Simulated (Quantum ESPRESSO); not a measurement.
Output of a Quantum ESPRESSO run (abridged):

```
     G-vector sticks info
     --------------------
     sticks:   dense  smooth     PW     G-vecs:    dense   smooth      PW
     Sum         823     421    139                15593     5577    1067

     bravais-lattice index     =            0
     lattice parameter (alat)  =       6.1054  a.u.
     unit-cell volume          =     160.9290 (a.u.)^3
     number of atoms/cell      =            3
     number of atomic types    =            2
     number of electrons       =        15.00
     number of Kohn-Sham states=           12
     kinetic-energy cutoff     =      40.0000  Ry
     charge density cutoff     =     320.0000  Ry
     scf convergence threshold =      1.0E-11
     mixing beta               =       0.4000
     number of iterations used =            8  plain     mixing
     Exchange-correlation= SLA  PW   PSX  PSC
                           (   1   4  10   8   0   0   0)

     crystal axes: (cart. coord. in units of alat)
               a(1) = (   0.000000   0.707107   0.707107 )
               a(2) = (   0.707107   0.000000   0.707107 )
               a(3) = (   0.707107   0.707107   0.000000 )

     reciprocal axes: (cart. coord. in units 2 pi/alat)
               b(1) = ( -0.707107  0.707107  0.707107 )
               b(2) = (  0.707107 -0.707107  0.707107 )
               b(3) = (  0.707107  0.707107 -0.707107 )

     ./nb_pbesol_v1.uspp.F.UPF
     Pseudo is Ultrasoft + core correction, Zval = 13.0
     Using radial grid of  887 points,  6 beta functions with:
     Q(r) pseudized with  6 coefficients,  rinner =    1.000   1.000   1.000
                                                       1.000   1.000

     ./h_pbesol_v1.4.uspp.F.UPF
     Pseudo is Ultrasoft, Zval =  1.0
     Using radial grid of  615 points,  2 beta functions with:
     Q(r) pseudized with  8 coefficients,  rinner =    0.700

     atomic species   valence    mass     pseudopotential
     Nb               13.00    92.90640     Nb( 1.00)
     H                 1.00     1.00800     H ( 1.00)

     No symmetry found

   Cartesian axes

     site n.     atom                  positions (alat units)
         1        Nb     tau(   1) = (   0.0204234  -0.0406657  -0.0274789  )
         2        H      tau(   2) = (   0.3382749   0.3394636   0.3781968  )
         3        H      tau(   3) = (   1.0555153   1.1154157   1.0634957  )

     number of k points=   868  Gaussian smearing, width (Ry)=  0.0073

     Number of k-points >= 100: set verbosity='high' to print them.

     Dense  grid:    15593 G-vectors     FFT dimensions: (  36,  36,  36)

     Smooth grid:     5577 G-vectors     FFT dimensions: (  25,  25,  25)

     Initial potential from superposition of free atoms

     starting charge      14.9975, renormalised to      15.0000

     Self-consistent Calculation

     iteration #  1     ecut=    40.00 Ry     beta= 0.40
     Davidson diagonalization with overlap
     ethr =  1.00E-02,  avg # of iterations =  3.6

     total energy              =    -120.25041618 Ry
     estimated scf accuracy    <       0.25365890 Ry

     iteration #  2     ecut=    40.00 Ry     beta= 0.40
     Davidson diagonalization with overlap
     ethr =  1.69E-03,  avg # of iterations =  1.9

     total energy              =    -120.26581254 Ry
     estimated scf accuracy    <       0.02189894 Ry

     iteration #  3     ecut=    40.00 Ry     beta= 0.40
     Davidson diagonalization with overlap
     ethr =  1.46E-04,  avg # of iterations =  3.0

     total energy              =    -120.26955517 Ry
     estimated scf accuracy    <       0.00131822 Ry

   [... 6 blocks of this kind left out ...]

     iteration # 10     ecut=    40.00 Ry     beta= 0.40
     Davidson diagonalization with overlap
     ethr =  4.97E-12,  avg # of iterations =  2.5

     total energy              =    -120.26981124 Ry
     estimated scf accuracy    <          1.2E-11 Ry

     iteration # 11     ecut=    40.00 Ry     beta= 0.40
     Davidson diagonalization with overlap
     ethr =  1.00E-13,  avg # of iterations =  2.2

     End of self-consistent calculation

     Number of k-points >= 100: set verbosity='high' to print the bands.

     the Fermi energy is    15.0152 ev

!    total energy              =    -120.26981124 Ry
     estimated scf accuracy    <          4.6E-13 Ry
     smearing contrib. (-TS)   =      -0.00041356 Ry
     internal energy E=F+TS    =    -120.26939768 Ry

     The total energy is F=E-TS. E is the sum of the following terms:
     one-electron contribution =     -22.48276468 Ry
     hartree contribution      =      17.69655279 Ry
     xc contribution           =     -19.78907674 Ry
     ewald contribution        =     -95.69410906 Ry

     convergence has been achieved in  11 iterations

     Forces acting on atoms (cartesian axes, Ry/au):

     atom    1 type  1   force =    -0.03242282    0.07892970    0.04394759
     atom    2 type  2   force =     0.03322373   -0.02778608   -0.03877447
     atom    3 type  2   force =    -0.00080090   -0.05114362   -0.00517312

     Total force =     0.123430     Total SCF correction =     0.000001

          total   stress  (Ry/bohr**3)                   (kbar)     P=      -11.23
   0.00002011  -0.00029958   0.00029122            2.96      -44.07       42.84
  -0.00029958  -0.00020859   0.00028134          -44.07      -30.69       41.39
   0.00029122   0.00028134  -0.00004061           42.84       41.39       -5.97

   JOB DONE.
```

Task: Write an input that gives this output.

Result: Other spellings and defaults could give the same log, and not every line can be read from it. The input that was run (DFT, PBEsol, plane waves, GBRV 1.5 ultrasoft (PBESOL) pseudopotentials):

```fortran
&control
   calculation = 'scf'
   prefix = 'nbh2'
   outdir = './out'
   pseudo_dir = './'
   tprnfor = .true.
   tstress = .true.
/
&system
   ibrav = 0
   nat = 3
   ntyp = 2
   ecutwfc = 40
   ecutrho = 320
   occupations = 'smearing'
   smearing = 'gauss'
   degauss = 0.0073499
/
&electrons
   conv_thr = 1.0e-11
   mixing_beta = 0.4
/
ATOMIC_SPECIES
Nb    92.9064  nb_pbesol_v1.uspp.F.UPF
H      1.0080  h_pbesol_v1.4.uspp.F.UPF
ATOMIC_POSITIONS crystal
Nb   -0.0626270000    0.0237660000    0.0051170000
H     0.2682660000    0.2665850000    0.2118080000
H     0.7943610000    0.7096490000    0.7830750000
K_POINTS automatic
12 12 12  0 0 0
CELL_PARAMETERS angstrom
   0.0000000000     2.2845600000     2.2845600000
   2.2845600000     0.0000000000     2.2845600000
   2.2845600000     2.2845600000     0.0000000000
```

The starting cell comes from a database of computed structures (which also holds hypothetical and non-ambient phases and stackings), without a prior relaxation at this level. Its atoms were displaced at random from the sites of space group no. 225. Spin polarisation is off. Forces in this geometry exceed 1 eV/Å.
